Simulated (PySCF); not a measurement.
Ligand exchange on a metal centre used in film growth or etching (W F-CH3). Gas-phase values, no solvent. One relaxed conformer stands for each flexible species; it need not be the lowest.

Computed with TPSSh-D3(BJ)/def2-TZVP // r2SCAN-D4/def2-SVP in PySCF 2.14.0. All candidates: neutral, multiplicity 1. 

The HOMO is -7.51 eV, the LUMO comes out as -3.72 eV and the HOMO–LUMO gap comes out as 3.79 eV.

Problem. Say which member has these values.
A. [W(CH3)6]
B. [W(F)3(CH3)3]
C. [W(F)4(CH3)2]
D. [W(F)2(CH3)4]

Solution. B, [W(F)3(CH3)3]. The others give [W(F)2(CH3)4]: -7.32 eV, -3.18 eV, 4.14 eV; [W(CH3)6]: -6.36 eV, -2.49 eV, 3.87 eV; [W(F)4(CH3)2]: -7.88 eV, -4.06 eV, 3.82 eV
